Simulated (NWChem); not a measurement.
```csv
,SMILES,formula,geometry optimised at
A,C=[CH][Al]([OH])[OH],C2H5AlO2,PBE0/def2-SVP
B,[SiH3]C1O[SiH2]O1,CH6O2Si2,PBE0/def2-SVP
C,[SH][Ti]([F])([SH])[F],TiH2S2F2,PBE0/def2-SVP
D,C1N[SiH2][SiH2]1,CH7NSi2,PBE0/def2-SVP
```

Task: Rank by dipole moment, lowest first, as NWChem gives it at Hartree-Fock/STO-3G. Flexible species stand in one conformer each, which need not be the lowest.

Result: C (0.48 D), D (0.80 D), B (1.16 D), A (1.91 D)
